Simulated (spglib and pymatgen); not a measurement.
**Y₁₂(MnC₃)₅ in P-62m**

Space group P-62m (No. 189); a = 10.4863 Å, b = 10.4863 Å, c = 5.0634 Å, α = 90.00°, β = 90.00°, γ = 120.00°

| atom | site | symmetry | x | y | z |
|---|---|---|---|---|---|
| Y | 3g | m2m | 0.2059 | 0.2059 | 0.5000 |
| Y | 6j | m.. | 0.2697 | 0.4552 | 0.0000 |
| Y | 3g | m2m | 0.5715 | 0.5715 | 0.5000 |
| Mn | 3f | m2m | 0.0000 | 0.1537 | 0.0000 |
| Mn | 2d | -6.. | 0.3333 | 0.6667 | 0.5000 |
| C | 3f | m2m | 0.0000 | 0.3268 | 0.0000 |
| C | 3f | m2m | 0.2050 | 0.2050 | 0.0000 |
| C | 3f | m2m | 0.0000 | 0.4553 | 0.0000 |
| C | 6k | m.. | 0.2814 | 0.4787 | 0.5000 |

Question: Do the factor-group analysis of the Γ-point phonons.

Answer: Point group -6m2, 32 atoms in the primitive cell, 96 modes. Γ = 10A1' + 10A2' + 22E' + 3A1'' + 9A2'' + 10E''. Acoustic: E' + A2''. IR active: 21E' + 8A2''. Raman active: 10A1' + 21E' + 10E''. Silent: 10A2' + 3A1''. (Labels as in phonopy's character tables, standard setting.)

Structure: Materials Project mp-1207824, relaxed with DFT. (spglib and pymatgen; tolerance 0.01 Å.)
